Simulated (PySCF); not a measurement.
Gas-phase reaction: SnH2 + C3H7 (n-propyl) + CH3 → Sn(CH3)4

Energies from PySCF, thermal terms from the rigid-rotor harmonic-oscillator model, ideal gas at 1 bar. † marks an energy on the PBE0/def2-TZVP geometry and frequencies; other levels use their own. MP2 and CCSD(T) freeze the core. Open shells (unrestricted): C3H7 (n-propyl) (multiplicity 2), CH3 (multiplicity 2); the rest are closed-shell singlets. Sn: scalar-relativistic def2 core potential, no spin-orbit coupling. No R ln 2 is added for the mirror-image form of C3H7 (n-propyl). SnH2: computed as isolated molecules; such fragments, hydroxides, amides, oligomers or adducts are transient or little studied in the gas. MP2 isn't extrapolated to the basis-set limit; its ΔH°(298 K) is -488.2 kJ in def2-SVP and -544.4 kJ in def2-TZVPP. CCSD(T) isn't extrapolated to the basis-set limit. The harmonic model lacks anharmonicity and excited electronic states, which grow with temperature; levels with a mode under 35 cm⁻¹ are left out. Internal rotation in C3H7 (n-propyl), Sn(CH3)4 is treated as a harmonic vibration of one conformer, which makes the entropy rough.

ΔH° and ΔS° at 298 K: CCSD(T)/def2-SVP† -446 kJ, -301 J/K; MP2/def2-SVP† -488 kJ, -301 J/K; MP2/def2-TZVPP† -544 kJ, -301 J/K; PBE/def2-SVP -457 kJ, -296 J/K; PBE/def2-TZVP† -472 kJ, -301 J/K.

**Question.** With the heat capacities included, give log10 K (1 bar) at 500, 800, 1600, 2000, 2500 K from CCSD(T)/def2-SVP†, MP2/def2-SVP†, MP2/def2-TZVPP†, PBE/def2-SVP, PBE/def2-TZVP†.

**Answer.** 
```tsv
T (K)	CCSD(T)/def2-SVP†	MP2/def2-SVP†	MP2/def2-TZVPP†	PBE/def2-SVP	PBE/def2-TZVP†
500	30.9	35.3	41.2	32.4	33.7
800	13.6	16.4	20.1	14.7	15.4
1600	-0.4	1.0	2.8	0.3	0.5
2000	-3.1	-2.0	-0.5	-2.5	-2.4
2500	-5.1	-4.3	-3.1	-4.6	-4.6
```
